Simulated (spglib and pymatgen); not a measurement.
Given:

```yaml
crystal:
  lattice:
    - [5.74666, 0.00000, 0.00000]
    - [0.00000, 5.74848, 0.00000]
    - [-0.07972, 0.00000, 5.74920]
  atoms:
    - { symbol: Ru, position: [0.00764, 0.50314, 0.24815] }
    - { symbol: Ru, position: [0.99236, 0.00314, 0.75185] }
    - { symbol: Ru, position: [0.49990, 0.99507, 0.24034] }
    - { symbol: Ru, position: [0.50010, 0.49507, 0.75966] }
    - { symbol: Se, position: [0.61728, 0.38366, 0.36688] }
    - { symbol: Se, position: [0.38272, 0.88366, 0.63312] }
    - { symbol: S, position: [0.38273, 0.61721, 0.13064] }
    - { symbol: S, position: [0.61727, 0.11721, 0.86936] }
    - { symbol: S, position: [0.88669, 0.88661, 0.36104] }
    - { symbol: S, position: [0.11331, 0.38661, 0.63896] }
    - { symbol: S, position: [0.11388, 0.11432, 0.13545] }
    - { symbol: S, position: [0.88612, 0.61432, 0.86455] }
```

### Question
What is the symmetry of this crystal? Give space group, standard cell and sites.

### Answer
Monoclinic, point group 2, Pearson symbol mP12; the primitive cell holds 12 atoms. Sites, in one of the equivalent choices of origin:

Space group P2₁ (No. 4); a = 5.747 Å, b = 5.748 Å, c = 5.750 Å, α = γ = 90.00°, β = 90.79°

```tsv
atom	site	symmetry	x	y	z
Ru	2a	1	0.0076	0.5031	0.2482
Ru	2a	1	0.4999	0.9951	0.2403
Se	2a	1	0.6173	0.3837	0.3669
S	2a	1	0.3827	0.6172	0.1306
S	2a	1	0.1133	0.3866	0.6390
S	2a	1	0.1139	0.1143	0.1355
```

Coordinates from mp-1219515 of the Materials Project (computed, not measured). (spglib and pymatgen; tolerance 0.01 Å.)
